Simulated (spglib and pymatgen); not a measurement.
Input:

```
CELL_PARAMETERS angstrom
     -1.94565     1.94565     5.35337
      1.94565    -1.94565     5.35337
      1.94565     1.94565    -5.35337
ATOMIC_POSITIONS crystal
  Yb 0.00000 0.00000 0.00000
  Fe 0.75000 0.25000 0.50000
  Fe 0.25000 0.75000 0.50000
  Ge 0.62198 0.62198 0.00000
  Ge 0.37802 0.37802 0.00000
```

### Question
Reduce this cell to its standard setting and name the space group.

### Answer
Tetragonal, point group 4/mmm, Pearson symbol tI10; the primitive cell holds 5 atoms. Sites, in one of the equivalent choices of origin:

Space group I4/mmm (No. 139); a = b = 3.891 Å, c = 10.707 Å, α = β = γ = 90.00°

```
atom  site  symmetry       x       y       z
----  ----  --------  ------  ------  ------
Yb      2a     4/mmm  0.0000  0.0000  0.0000
Fe      4d      -4m2  0.0000  0.5000  0.2500
Ge      4e       4mm  0.0000  0.0000  0.3780
```

Structure: Materials Project mp-20510, relaxed with DFT. (spglib and pymatgen; tolerance 0.01 Å.)
